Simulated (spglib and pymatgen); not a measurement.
**Sc$_{2}$MnSe$_{4}$: one structure**

A powder of Sc₂MnSe₄ is cubic.

Simulated powder pattern, Cu Kα, λ = 1.54184 Å (kinematic, ideal powder, no thermal factors, no anomalous dispersion; the 18 strongest lines at most, above 1 %, up to 2θ = 90°):

| 2θ (°) | I/Imax (%) |
|---|---|
| 13.78 | 4.7 |
| 22.60 | 12 |
| 26.57 | 28 |
| 27.77 | 68 |
| 32.18 | 82 |
| 39.68 | 4.4 |
| 42.20 | 21 |
| 46.15 | 100 |
| 54.04 | 3.5 |
| 54.72 | 29 |
| 57.37 | 19 |
| 64.31 | 5.6 |
| 67.32 | 15 |
| 73.74 | 4.6 |
| 74.32 | 11 |
| 76.59 | 23 |
| 82.74 | 5.0 |
| 85.51 | 30 |

Q: Assign Miller indices and find the cell.

A: With 1/d² = (h² + k² + l²)/a², the values of sin²θ stand in the ratios 3 : 8 : 11 : 12 : 16 : 24 : 27 : 32 : 43 : 44 : 48 : 59 : 64 : 75 : 76 : 80 : 91 : 96. Centring F, a = b = c = 11.127 Å, α = β = γ = 90.00°. Lines: 13.78° (111), 22.60° (220), 26.57° (311), 27.77° (222), 32.18° (400), 39.68° (422), 42.20° (511)+(333), 46.15° (440), 54.04° (533), 54.72° (622), 57.37° (444), 64.31° (553)+(731), 67.32° (800), 73.74° (751)+(555), 74.32° (662), 76.59° (840), 82.74° (931), 85.51° (844). The structure behind the pattern has space group Fd-3m, origin choice 1 (No. 227); the lines alone need not fix it.

Coordinates from mp-14928 of the Materials Project (computed, not measured). By spglib and pymatgen, symprec 0.01 Å.
